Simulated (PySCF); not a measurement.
Gas-phase reaction: SnH₄ + 2 SnCl₃ = 2 SnHCl₃ + SnH₂

Computed with PySCF and rigid-rotor harmonic-oscillator thermochemistry at 1 bar. † marks an energy on the PBE0/def2-TZVP geometry and frequencies; other levels use their own. Open shells (unrestricted): SnCl₃ (multiplicity 2); the rest are closed-shell singlets. B3LYP is the form with VWN-RPA correlation. Sn: scalar-relativistic def2 core potential, no spin-orbit coupling. SnCl₃, SnHCl₃, SnH₂: computed as isolated molecules; such fragments, hydroxides, amides, oligomers or adducts are transient or little studied in the gas. The harmonic model lacks anharmonicity and excited electronic states, which grow with temperature; levels with a mode under 35 cm⁻¹ are left out. Soft modes under 120 cm⁻¹ make the harmonic entropy rough for SnCl₃, SnHCl₃.

```json
[
 {"level": "B3LYP/def2-TZVP†", "ΔE electronic, kJ": "-33", "ΔH°(298 K), kJ": "-38", "ΔS°(298 K), J/K": "-10", "ΔG°(600 K), kJ": "-32"},
 {"level": "BLYP/def2-TZVP†", "ΔE electronic, kJ": "-17", "ΔH°(298 K), kJ": "-21", "ΔS°(298 K), J/K": "-10", "ΔG°(600 K), kJ": "-15"},
 {"level": "HF/def2-TZVP†", "ΔE electronic, kJ": "-32", "ΔH°(298 K), kJ": "-36", "ΔS°(298 K), J/K": "-10", "ΔG°(600 K), kJ": "-30"},
 {"level": "M06-2X/def2-TZVP†", "ΔE electronic, kJ": "-38", "ΔH°(298 K), kJ": "-42", "ΔS°(298 K), J/K": "-10", "ΔG°(600 K), kJ": "-37"},
 {"level": "PBE/def2-TZVP†", "ΔE electronic, kJ": "-21", "ΔH°(298 K), kJ": "-25", "ΔS°(298 K), J/K": "-10", "ΔG°(600 K), kJ": "-20"},
 {"level": "PBE0/def2-TZVP", "ΔE electronic, kJ": "-38", "ΔH°(298 K), kJ": "-42", "ΔS°(298 K), J/K": "-10", "ΔG°(600 K), kJ": "-36"},
 {"level": "r2SCAN/def2-TZVP†", "ΔE electronic, kJ": "-22", "ΔH°(298 K), kJ": "-26", "ΔS°(298 K), J/K": "-10", "ΔG°(600 K), kJ": "-21"},
 {"level": "LDA/def2-TZVP†", "ΔE electronic, kJ": "-26", "ΔH°(298 K), kJ": "-30", "ΔS°(298 K), J/K": "-10", "ΔG°(600 K), kJ": "-25"},
 {"level": "ωB97M-V/def2-TZVP†", "ΔE electronic, kJ": "-57", "ΔH°(298 K), kJ": "-62", "ΔS°(298 K), J/K": "-10", "ΔG°(600 K), kJ": "-56"},
 {"level": "ωB97X-V/def2-TZVP†", "ΔE electronic, kJ": "-64", "ΔH°(298 K), kJ": "-68", "ΔS°(298 K), J/K": "-10", "ΔG°(600 K), kJ": "-63"}
]
```
ΔH° is lowest at ωB97X-V/def2-TZVP† and highest at BLYP/def2-TZVP†. No reference value is set beside these.
